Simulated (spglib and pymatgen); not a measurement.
# InTe₅Pb₄: one structure

```
CELL_PARAMETERS angstrom
      2.29419     1.32455    18.86159
     -2.29419     1.32455    18.86159
      0.00000    -2.64910    18.86159
ATOMIC_POSITIONS crystal
  In 0.00000 0.00000 0.00000
  Te 0.30005 0.30005 0.30005
  Te 0.69995 0.69995 0.69995
  Te 0.50000 0.50000 0.50000
  Te 0.89974 0.89974 0.89974
  Te 0.10026 0.10026 0.10026
  Pb 0.39856 0.39856 0.39856
  Pb 0.60144 0.60144 0.60144
  Pb 0.79977 0.79977 0.79977
  Pb 0.20023 0.20023 0.20023
```

Task: Compute the reciprocal basis b1, b2, b3 (a_i·b_j = 2π δ_ij).

Result: rows in 1/Å:
```
 1.3694   0.7906   0.1110
-1.3694   0.7906   0.1110
 0.0000  -1.5812   0.1110
```

Zone volume 0.7213 Å⁻³.

Task: Reduce the Γ-centred 6×6×6 Monkhorst–Pack mesh by symmetry and time reversal: how many points are left?

Result: 32 of 216.

The structure is the DFT-relaxed one (GGA, GGA+U or r2SCAN) of Materials Project entry mp-1223713. Analysis: spglib and pymatgen, 0.01 Å.
